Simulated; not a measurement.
A user runs the unnamed code on Ca3Nb2S7 (I4/mmm, 12 atoms in the cell) and asks whether the run is sound. The aim is a self-consistent single point with DFT, PBE, plane waves, default PAW files.

Cell that was meant: a = 12.7949 Å, b = 12.7949 Å, c = 12.7949 Å, α = 158.71°, β = 158.71°, γ = 30.29°.

Part of the input:

Input for the unnamed code:
```yaml
    - { symbol: S, position: [0.904200, 0.404200, 0.500000] }
    - { symbol: S, position: [0.193600, 0.193600, 0.000000] }
    - { symbol: S, position: [0.806400, 0.806400, 0.000000] }
basis:
  ecutrho_ratio: 1
kpoints:
  mp_grid: { grid: [5, 5, 5] }
hamiltonian:
```

Log, with long lists cut:

```
WARN basis.ecutwfc = 420 eV, the default
WARN basis.ecutrho_ratio = 1 (ecutrho = 420 eV) is below the records' recommended cutoff
   [... lines left out ...]
Symmetry: 16 space group operations
Space group: I4/mmm (ITA 139), of the structure as read, at distance tolerance 6.5e-5 Å
k-points: 18 of 125
Initial density: superposition of atomic densities (neutral atoms: chi_scale 0, normalization atom), corrected by the library's trained network
Initial wavefunctions: pseudopotential atomic-orbital guess
Eigensolver: davidson
Functional: x = pbe(κ = 0.804, μ = 0.2195149727645171), c = pbe(β = 0.06672455060314922)
SCF iter   1: F=—  HF=-20885.917805 eV  |F-HF|=—  |Δ(HF+E_count)|=         —  Δρ=4.21e-3  dr2=7.80e-2  ethr=1.77e-3  ⟨swp⟩=14.8  Hψ=5917  notcnv=0
all-band conjugate gradients solve this SCF's bands
preconditioner: auto → LDOS
SCF iter   2: F=—  HF=-20885.935504 eV  |F-HF|=—  |Δ(HF+E_count)|=   1.77e-2  Δρ=2.18e-3  dr2=3.75e-2  ethr=7.96e-5  ⟨swp⟩=3.1  Hψ=2453  notcnv=0
   [... lines left out ...]
SCF iter   7: F=—  HF=-20885.922592 eV  |F-HF|=—  |Δ(HF+E_count)|=   3.27e-6  Δρ=2.51e-5  dr2=4.92e-7  ethr=3.87e-9  ⟨swp⟩=2.0  Hψ=1967  notcnv=0
SCF iter   8: F=—  HF=-20885.922593 eV  |F-HF|=—  |Δ(HF+E_count)|=   1.59e-6  Δρ=5.35e-6  dr2=1.58e-7  ethr=1.02e-10  ⟨swp⟩=14.1  Hψ=5628  notcnv=0
SCF iter   9: F=-20885.922593 eV  HF=-20885.922593 eV  |F-HF|=8.95e-10  |Δ(HF+E_count)|=   3.62e-8  Δρ=1.39e-6  dr2=2.69e-9  ethr=1.02e-10  ⟨swp⟩=4.9  Hψ=3556  notcnv=0
SCF 1 converged in 9 iterations: F = -20885.922593 eV  dr2 = 2.69e-9
Free energy (F): -20885.922593 eV
Internal energy: -20885.633446 eV  (E = F + TS)
E sigma→0 (E₀):  -20885.778020 eV
Entropy (-TS):   -0.289148 eV (-24.096 meV/atom)
Fermi energy:    8.346175 eV
--- Forces (eV/Å), atoms counted from 1 ---
  atom   1  Ca     0.00000000     0.00000000     0.00000000
  atom   2  Ca    -0.00000000    -0.00000000     0.33569696
  atom   3  Ca     0.00000000     0.00000000    -0.33569696
  atom   4  Nb    -0.00000000     0.00000000    -1.25357663
  atom   5  Nb    -0.00000000     0.00000000     1.25357663
  atom   6  S     -0.00000000    -0.00000000     0.00000000
  atom   7  S      0.00000000    -0.00000000     0.16730616
   [... lines left out ...]
  P = ⅓ Tr σ = 5.8067 GPa (58.067 kbar)
  The stress holds the Pulay correction, which leaves out the density cutoff's part. Without it, at fixed plane waves, as pw.x and ABINIT print it …
settings of this run that can trade accuracy for cost: basis.ecutrho_ratio < 4. Do not mix this run's numbers with those of runs without the same settings …
```

Question: Can these results be used? Check the input.

Answer: The run is not sound. The fault is a density cutoff or grid that is too coarse. The density and potential grid has to resolve products of orbitals and any augmentation charge. To fix it, restore the density cutoff. The run converged in 9 iterations without an error; against the sound input the free energy goes down by 101 meV/atom, the pressure goes from 2.25 to 5.81 GPa and the largest force goes from 2.558 to 2.579 eV/Å. The full log also holds (shortened here): “WARN basis.ecutrho_ratio = 1 (ecutrho = 420 eV) is below the records' recommended cutoff”. At a fixed set of plane waves, without the program's Pulay estimate, the pressure is 5.67 GPa against 2.24 GPa.

The sound input it was made from differs as follows (other fixes are possible):
```diff
-basis:
-  ecutrho_ratio: 1
```

With that input, the run converged in 9 iterations: free energy E − TS (on the zero of these files) -20884.7136 eV; Fermi level (on the code's own zero) 8.28 eV; pressure 2.25 GPa; largest force (vector length) 2.558 eV/Å (DFT, PBE, plane waves, default PAW files).

On the sound input: the starting cell was generated: these elements placed on a structure prototype, without a prior relaxation; it need not be a known phase or ordering of this composition. Its lattice was rescaled by a random factor within 2.5 % of one. Spin polarisation is off. Forces in this geometry exceed 1 eV/Å. The unnamed code's pressure includes its estimate of the finite-basis (Pulay) stress.
